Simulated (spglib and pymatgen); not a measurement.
# TiCrAs: one structure

An unreduced description of a crystal follows.

```xyz
9
Lattice="-0.5493 5.1690 -5.2888 -6.5291 -7.0786 -6.2401 -4.8135 0.1109 -5.6400" Properties=species:S:1:pos:R:3 pbc="T T T"
As    -9.4201    -5.3562   -10.1628
As    -8.6066    -1.5920   -11.7673
As   -10.7830    -3.9515   -13.8473
Cr    -2.7142    -0.6452    -4.1376
Cr    -5.3663    -3.6196    -5.8237
Cr    -1.0338     1.1767    -2.5315
Ti    -5.9652    -1.5278    -7.5700
Ti    -7.6940    -3.3088   -10.0207
Ti    -3.8078     0.9044    -6.3065
```

Problem. What is the symmetry of this crystal? Give space group, standard cell and sites.

Solution. Hexagonal, point group -6m2, Pearson symbol hP9; the primitive cell holds 9 atoms. Sites, in one of the equivalent choices of origin:

Space group P-62m (No. 189); a = 6.6250 Å, b = 6.6250 Å, c = 3.3318 Å, α = 90.00°, β = 90.00°, γ = 120.00°

| atom | site | symmetry | x | y | z |
|---|---|---|---|---|---|
| Ti | 3g | m2m | 0.5952 | 0.5952 | 0.5000 |
| Cr | 3f | m2m | 0.2574 | 0.2574 | 0.0000 |
| As | 2c | -6.. | 0.3333 | 0.6667 | 0.0000 |
| As | 1b | -62m | 0.0000 | 0.0000 | 0.5000 |

Structure: Materials Project mp-1079641, relaxed with DFT. By spglib and pymatgen, symprec 0.01 Å.
